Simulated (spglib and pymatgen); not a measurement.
# Be(B$_{6}$C)$_{2}$: one structure

Space group R-3m, hexagonal axes (No. 166); a = b = 5.602 Å, c = 12.375 Å, α = β = 90.00°, γ = 120.00°

| atom | site | symmetry | x | y | z |
|---|---|---|---|---|---|
| Be | 3b | -3m | 0.0000 | 0.0000 | 0.5000 |
| B | 18h | .m | 0.1724 | 0.3448 | 0.0243 |
| B | 18h | .m | 0.2200 | 0.1100 | 0.1127 |
| C | 6c | 3m | 0.0000 | 0.0000 | 0.3652 |

List the spots of the zero-order Laue zone for the beam along [1 -1 0].

one of each Friedel pair, out to 0.86 1/Å (kinematic intensities, thin crystal, no double diffraction; above 0.5 % of the strongest):

| hkl | g (1/Å) | d (Å) | I (%) |
|---|---|---|---|
| 003 | 0.242 | 4.125 | 100 |
| 110 | 0.357 | 2.801 | 7.4 |
| 113 | 0.432 | 2.317 | 3.4 |
| 1 1 -3 | 0.432 | 2.317 | 3.4 |
| 006 | 0.485 | 2.063 | 22 |
| 220 | 0.714 | 1.400 | 83 |
| 009 | 0.727 | 1.375 | 34 |
| 223 | 0.754 | 1.326 | 38 |
| 2 2 -3 | 0.754 | 1.326 | 38 |
| 119 | 0.810 | 1.234 | 1.8 |
| 1 1 -9 | 0.810 | 1.234 | 1.8 |
| 226 | 0.863 | 1.159 | 15 |
| 2 2 -6 | 0.863 | 1.159 | 15 |

The structure is the DFT-relaxed one (GGA, GGA+U or r2SCAN) of Materials Project entry mp-1104026. By spglib and pymatgen, symprec 0.01 Å.
